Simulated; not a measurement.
Scan of Li4, lowest singlet found (which spin is the ground state isn't settled by this scan): linear chain of 4 equally spaced Li atoms, symmetric stretch. Scanned: Li-Li spacing.

Levels: UKS-CAM-B3LYP/cc-pVTZ = unrestricted CAM-B3LYP/cc-pVTZ; CCSD(T)/cc-pVTZ = CCSD(T) on UHF/cc-pVTZ, frozen core run with an electronic-structure code; UKS-PBE0/cc-pVTZ = unnamed code with unrestricted PBE0/cc-pVTZ; FCI/cc-pVTZ = full CI/cc-pVTZ, frozen core.

Cost and accuracy over the 16 points of the scan, with FCI/cc-pVTZ as yardstick. Costs are rough ratios of core time on shared cores, each with its mean field (Kohn-Sham runs search longer for lower solutions than correlated ones do); the miss is the largest error against full CI of the profile after the mean shift, in kcal/mol.

Q: Which is the cheapest of these levels that stays within 2.6 kcal/mol of FCI/cc-pVTZ?

A: CCSD(T)/cc-pVTZ.

| level | relative cost | largest error |
|---|---|---|
| UKS-CAM-B3LYP/cc-pVTZ | 1 | 4.1 |
| CCSD(T)/cc-pVTZ | 1 | 1.0 |
| UKS-PBE0/cc-pVTZ | 1 | 4.3 |

Costs within a factor of two of each other count as equal.

The unrestricted determinant behind UKS-CAM-B3LYP/cc-pVTZ, CCSD(T)/cc-pVTZ, UKS-PBE0/cc-pVTZ is spin-contaminated on part of the scan (<S²> up to 2.0, against 0.00 for the pure state).
